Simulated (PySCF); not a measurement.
All values below come from B3LYP-D3(BJ)/def2-TZVP run with PySCF. All species are isolated molecules in the gas phase. B3LYP has the VWN-RPA correlation part, as in Gaussian. 

Reference species (SMILES): `Br[Si](Br)Br` (neutral, multiplicity 2).

The dipole moment comes out as 0.50 D.

Changed species: `[SiH2]Br` (radical fragment; the reference has radical fragment).

**Question.** What does the change do to the dipole moment?

**Answer.** the dipole moment increases by 0.68 D, to 1.18 D.
